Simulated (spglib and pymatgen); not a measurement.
# TaS₂ in R-3m

Space group R-3m, hexagonal axes (No. 166); a = 3.383 Å, b = 3.383 Å, c = 19.054 Å, α = 90.00°, β = 90.00°, γ = 120.00°

| atom | site | symmetry | x | y | z |
|---|---|---|---|---|---|
| Ta | 3a | -3m | 0.0000 | 0.0000 | 0.0000 |
| S | 6c | 3m | 0.0000 | 0.0000 | 0.2539 |

**Question.** Expand the sites to the full conventional cell.

**Answer.** 9 atoms, in fractional coordinates:

```json
[
 {"atom": "Ta", "x": "0.0000", "y": "0.0000", "z": "0.0000"},
 {"atom": "Ta", "x": "0.3333", "y": "0.6667", "z": "0.6667"},
 {"atom": "Ta", "x": "0.6667", "y": "0.3333", "z": "0.3333"},
 {"atom": "S", "x": "0.0000", "y": "0.0000", "z": "0.2539"},
 {"atom": "S", "x": "0.0000", "y": "0.0000", "z": "0.7461"},
 {"atom": "S", "x": "0.3333", "y": "0.6667", "z": "0.4128"},
 {"atom": "S", "x": "0.3333", "y": "0.6667", "z": "0.9206"},
 {"atom": "S", "x": "0.6667", "y": "0.3333", "z": "0.0794"},
 {"atom": "S", "x": "0.6667", "y": "0.3333", "z": "0.5872"}
]
```

Coordinates from mp-555037 of the Materials Project (computed, not measured). (spglib and pymatgen; tolerance 0.01 Å.)
